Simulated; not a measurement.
Isomers of CH6O2Si, B3LYP-D3(BJ)/def2-TZVP minima from an xTB search, which can miss the lowest.
Isomer 1, SMILES C[SiH](O)O (charge 0, multiplicity 1):
| atom | x (Å) | y (Å) | z (Å) |
|---|---|---|---|
| C | 1.4079 | 0.0755 | -0.2138 |
| Si | -0.3802 | 0.0277 | 0.2595 |
| O | -1.0674 | -1.3672 | -0.3022 |
| O | -1.0651 | 1.3555 | -0.4355 |
| H | 1.5142 | -0.0188 | -1.2966 |
| H | 1.8678 | 1.0170 | 0.0915 |
| H | 1.9554 | -0.7445 | 0.2544 |
| H | -0.5883 | 0.0582 | 1.7316 |
| H | -1.6269 | -1.8674 | 0.2950 |
| H | -2.0175 | 1.4639 | -0.3840 |
Isomer 2, SMILES CO[SiH2]O (charge 0, multiplicity 1):
```csv
atom,x (Å),y (Å),z (Å)
C,1.6170,-0.0557,-0.5192
O,0.2774,0.2689,-0.8506
Si,-1.0471,-0.2582,-0.0370
O,-2.3398,0.6432,-0.4868
H,2.2751,0.6262,-1.0575
H,1.8033,0.0519,0.5545
H,1.8584,-1.0804,-0.8163
H,-1.4014,-1.6481,-0.3871
H,-0.7597,-0.1456,1.4166
H,-2.2832,1.5978,-0.3966
```

Cores are frozen in the correlated methods. MP2 and its Hartree–Fock in cc-pV(Q+d)Z are density fitted.

The values were computed with an electronic-structure code.

The energy of isomer 2 above isomer 1 is E(isomer 2) − E(isomer 1). Total energies (hartree):

| level | isomer 2 | isomer 1 |
|---|---|---|
| HF/cc-pV(T+d)Z | -480.1989795 | -480.2340009 |
| MP2/cc-pV(T+d)Z | -480.9787253 | -481.0216423 |
| HF/cc-pV(Q+d)Z | -480.2189638 | -480.2539988 |
| MP2/cc-pV(Q+d)Z | -481.0578297 | -481.1016492 |
| CCSD(T)/cc-pV(T+d)Z | -481.0379682 | -481.0786335 |

**Question.** Work out the energy of isomer 2 above isomer 1 at the basis-set limit: extrapolate the MP2 correlation part as X⁻³, take Hartree–Fock from the larger set, and add the CCSD(T) − MP2 difference of cc-pV(T+d)Z.

**Answer.** 
1. Differences (1 hartree = 627.509 kcal/mol): HF/cc-pV(T+d)Z 21.976; MP2/cc-pV(T+d)Z 26.931; HF/cc-pV(Q+d)Z 21.985; MP2/cc-pV(Q+d)Z 27.497; CCSD(T)/cc-pV(T+d)Z 25.518.
2. Correlation parts, MP2 less HF: 4.955 in cc-pV(T+d)Z (X = 3), 5.512 in cc-pV(Q+d)Z (X = 4).
3. Limit (4³·(5.512) − 3³·(4.955))/(4³ − 3³) = 5.919; with HF/cc-pV(Q+d)Z it gives 27.904.
4. CCSD(T) less MP2 in cc-pV(T+d)Z: -1.413.
Result: 26.49 kcal/mol, against 26.93 at MP2/cc-pV(T+d)Z. It is an estimate of this method's limit, not of the exact value.
